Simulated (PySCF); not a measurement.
Gas-phase reaction: 2 SiHCl + Cl₂ = 2 SiHCl₂

Computed with PySCF (xtb for GFN2) and rigid-rotor harmonic-oscillator thermochemistry at 1 bar. † marks an energy on the PBE0/def2-TZVP geometry and frequencies; other levels use their own. MP2 and CCSD(T) freeze the core. Open shells (unrestricted): SiHCl₂ (multiplicity 2); the rest are closed-shell singlets. GFN2 has no spin-polarisation term. SiHCl, SiHCl₂: computed as isolated molecules; such fragments, hydroxides, amides, oligomers or adducts are transient or little studied in the gas. MP2 isn't extrapolated to the basis-set limit; its ΔH°(298 K) is -456.9 kJ in def2-SVP and -457.3 kJ in def2-TZVPP. CCSD(T) isn't extrapolated to the basis-set limit; its ΔH°(298 K) is -403.3 kJ in def2-SVP and -409.6 kJ in def2-TZVPP. The harmonic model lacks anharmonicity and excited electronic states, which grow with temperature; levels with a mode under 35 cm⁻¹ are left out.

```
level                ΔE electronic, kJ  ΔH°(298 K), kJ  ΔS°(298 K), J/K  ΔG°(800 K), kJ
-------------------  -----------------  --------------  ---------------  --------------
BLYP/def2-TZVP†                   -381            -371             -132            -267
CCSD(T)/def2-SVP†                 -414            -403             -132            -299
CCSD(T)/def2-TZVPP†               -420            -410             -132            -305
GFN2-xTB                          -282            -272             -126            -174
HF/def2-TZVP†                     -498            -488             -132            -384
MP2/def2-SVP†                     -467            -457             -132            -352
PBE/def2-SVP                      -433            -422             -132            -318
PBE/def2-TZVP†                    -426            -416             -132            -311
PBE0/def2-QZVP†                   -453            -443             -132            -339
PBE0/def2-SVP†                    -461            -451             -132            -346
```
ΔH° is lowest at HF/def2-TZVP† and highest at GFN2-xTB. No reference value is set beside these.
